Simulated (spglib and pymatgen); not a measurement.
```cif
data_Dy16Mo8O48
_chemical_formula_sum 'Dy16 Mo8 O48'
_space_group_name_H-M_alt 'C2/c'
_space_group_IT_number 15
_space_group_name_Hall '-C 2yc'
_cell_length_a 16.34809
_cell_length_b 11.01843
_cell_length_c 5.34114
_cell_angle_alpha 90.000
_cell_angle_beta 108.362
_cell_angle_gamma 90.000
loop_
_atom_site_label
_atom_site_type_symbol
_atom_site_symmetry_multiplicity
_atom_site_Wyckoff_symbol
_atom_site_fract_x
_atom_site_fract_y
_atom_site_fract_z
_atom_site_occupancy
Dy1 Dy 8 f 0.16770 0.38350 0.37900 1
Dy2 Dy 4 e 0.00000 0.13610 0.25000 1
Dy3 Dy 4 e 0.00000 0.60770 0.25000 1
Mo1 Mo 8 f 0.34540 0.35940 0.06180 1
O1 O 8 f 0.09160 0.51850 0.07940 1
O2 O 8 f 0.07220 0.26460 0.08350 1
O3 O 8 f 0.10580 0.22040 0.63170 1
O4 O 8 f 0.26440 0.44760 0.13890 1
O5 O 8 f 0.41990 0.46840 0.01530 1
O6 O 8 f 0.22810 0.20320 0.24090 1
```

Treat the ions as point charges Dy +3, Mo +6, O -2: what are the Madelung potentials and the lattice sum per formula unit?

Ewald energy -425.15 eV per Dy2MoO6 (-41021 kJ/mol). Potentials: Dy (8f) -33.54 V, Dy (4e at 0.000, 0.136, 0.250) -31.67 V, Dy (4e at 0.000, 0.608, 0.250) -34.82 V, Mo (8f) -59.12 V, O (8f at 0.092, 0.518, 0.079) 17.78 V, O (8f at 0.072, 0.265, 0.083) 22.70 V, O (8f at 0.106, 0.220, 0.632) 25.67 V, O (8f at 0.264, 0.448, 0.139) 26.66 V, O (8f at 0.420, 0.468, 0.015) 27.89 V, O (8f at 0.228, 0.203, 0.241) 26.90 V (zero of potential: the cell average). This is the point-charge term alone, without repulsion, polarisation or covalency.

Coordinates from mp-17822 of the Materials Project (computed, not measured). (spglib and pymatgen; tolerance 0.01 Å.)
